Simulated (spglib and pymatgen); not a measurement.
## Sr$_{2}$AlGa$_{3}$: a form to analyse

Sr2AlGa3: hexagonal, a = 4.3389 Å, b = 4.3389 Å, c = 9.6688 Å, α = 90.00°, β = 90.00°, γ = 120.00°.

Compute d for (302) and (3 -1 -1) and their interplanar angle.

d(302) = 1.212 Å, d(3 -1 -1) = 1.405 Å, angle between normals 29.7°; both lie in the zone [2 9 -3].

Give the spacings of the planes (3 -1 2) and (012) and the angle between them.

d(3 -1 2) = 1.363 Å, d(012) = 2.967 Å, angle between normals 71.6°; both lie in the zone [-4 -6 3].

Give the spacings of the planes (201) and (2 -1 3) and the angle between them.

d(201) = 1.844 Å, d(2 -1 3) = 1.800 Å, angle between normals 35.7°; both lie in the zone [1 -4 -2].

Structure: Materials Project mp-1218855, relaxed with DFT. Worked out with spglib and pymatgen to 0.01 Å.
